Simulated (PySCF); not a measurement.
Vertical excitations of a molecule CH4GeO2 from TDDFT-PBE/def2-SVPD in PySCF 2.14.0, as energy in eV (oscillator strength): 3.05 (0.001), 4.70 (0.001), 4.74 (0.003), 5.36 (0.003), 5.66 (0.007), 5.94 (0.102), 6.37 (0.064), 6.64 (0.070), 6.70 (0.040), 7.05 (0.038). Lowest triplet (TDA): 2.41 eV. The structure is a stationary point at B3LYP-D3(BJ)/def2-SVP. One conformer was computed; it need not be the lowest.

### Question
Identify the compound among the candidates.
A. O=[C](O)[GeH3]
B. C[O][Ge][OH]
C. C1[O][GeH2][O]1
D. O=[CH][GeH2][OH]

### Answer
D, O=[CH][GeH2][OH]
